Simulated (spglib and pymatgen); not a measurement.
Space group Pnnm (No. 58); a = 5.9769 Å, b = 6.7176 Å, c = 3.2143 Å, α = β = γ = 90.00°

| atom | site | symmetry | x | y | z |
|---|---|---|---|---|---|
| Sb | 4g | ..m | 0.1825 | 0.3584 | 0.0000 |
| Ru | 2a | ..2/m | 0.0000 | 0.0000 | 0.0000 |

Q: List the strongest reflections for Fe Kα radiation (λ = 1.93735 Å).

A: Simulated powder pattern, Fe Kα, λ = 1.93735 Å (kinematic, ideal powder, no thermal factors, no anomalous dispersion; the 30 strongest lines at most, above 1 %, up to 2θ = 90°):

```json
[
 {"2θ (°)": "25.06", "I/Imax (%)": "11", "hkl": "(110)"},
 {"2θ (°)": "33.52", "I/Imax (%)": "4.6", "hkl": "(020)"},
 {"2θ (°)": "37.83", "I/Imax (%)": "3.6", "hkl": "(200)"},
 {"2θ (°)": "38.64", "I/Imax (%)": "100", "hkl": "(120)"},
 {"2θ (°)": "39.03", "I/Imax (%)": "4.9", "hkl": "(011)"},
 {"2θ (°)": "40.02", "I/Imax (%)": "81", "hkl": "(101)"},
 {"2θ (°)": "41.56", "I/Imax (%)": "35", "hkl": "(210)"},
 {"2θ (°)": "43.59", "I/Imax (%)": "91", "hkl": "(111)"},
 {"2θ (°)": "51.43", "I/Imax (%)": "18", "hkl": "(220)"},
 {"2θ (°)": "53.17", "I/Imax (%)": "12", "hkl": "(121)"},
 {"2θ (°)": "55.03", "I/Imax (%)": "29", "hkl": "(130)"},
 {"2θ (°)": "55.48", "I/Imax (%)": "64", "hkl": "(211)"},
 {"2θ (°)": "60.95", "I/Imax (%)": "36", "hkl": "(310)"},
 {"2θ (°)": "63.64", "I/Imax (%)": "53", "hkl": "(031)"},
 {"2θ (°)": "63.78", "I/Imax (%)": "33", "hkl": "(221)"},
 {"2θ (°)": "65.44", "I/Imax (%)": "3.3", "hkl": "(230)"},
 {"2θ (°)": "66.95", "I/Imax (%)": "9.1", "hkl": "(131)"},
 {"2θ (°)": "68.85", "I/Imax (%)": "2.0", "hkl": "(320)"},
 {"2θ (°)": "69.78", "I/Imax (%)": "6.7", "hkl": "(301)"},
 {"2θ (°)": "70.45", "I/Imax (%)": "2.8", "hkl": "(040)"},
 {"2θ (°)": "72.30", "I/Imax (%)": "2.2", "hkl": "(311)"},
 {"2θ (°)": "73.62", "I/Imax (%)": "2.8", "hkl": "(140)"},
 {"2θ (°)": "74.13", "I/Imax (%)": "20", "hkl": "(002)"},
 {"2θ (°)": "76.47", "I/Imax (%)": "1.1", "hkl": "(231)"},
 {"2θ (°)": "79.68", "I/Imax (%)": "14", "hkl": "(321)+(112)"},
 {"2θ (°)": "81.20", "I/Imax (%)": "3.0", "hkl": "(330)"},
 {"2θ (°)": "82.85", "I/Imax (%)": "16", "hkl": "(240)"},
 {"2θ (°)": "83.23", "I/Imax (%)": "9.0", "hkl": "(410)"},
 {"2θ (°)": "86.87", "I/Imax (%)": "22", "hkl": "(122)"},
 {"2θ (°)": "88.76", "I/Imax (%)": "9.1", "hkl": "(212)"}
]
```

The structure is the DFT-relaxed one (GGA, GGA+U or r2SCAN) of Materials Project entry mp-20928. (spglib and pymatgen; tolerance 0.01 Å.)
